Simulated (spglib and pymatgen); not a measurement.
**RbPdF₃: a form to analyse**

```yaml
crystal:
  lattice:
    - [4.34568, 0.00000, 0.00000]
    - [0.00000, 4.34568, 0.00000]
    - [0.00000, 0.00000, 4.34568]
  atoms:
    - { symbol: Rb, position: [0.50000, 0.50000, 0.50000] }
    - { symbol: Pd, position: [0.00000, 0.00000, 0.00000] }
    - { symbol: F, position: [0.00000, 0.50000, 0.00000] }
    - { symbol: F, position: [0.50000, 0.00000, 0.00000] }
    - { symbol: F, position: [0.00000, 0.00000, 0.50000] }
```

Question: Give it as an XYZ file.

Answer: 
```xyz
5
Lattice="4.3457 0.0000 0.0000 0.0000 4.3457 0.0000 0.0000 0.0000 4.3457" Properties=species:S:1:pos:R:3 pbc="T T T"
Rb     2.1728     2.1728     2.1728
Pd     0.0000     0.0000     0.0000
F      0.0000     2.1728     0.0000
F      2.1728     0.0000     0.0000
F      0.0000     0.0000     2.1728
```

Structure: Materials Project mp-9060, relaxed with DFT. By spglib and pymatgen, symprec 0.01 Å.
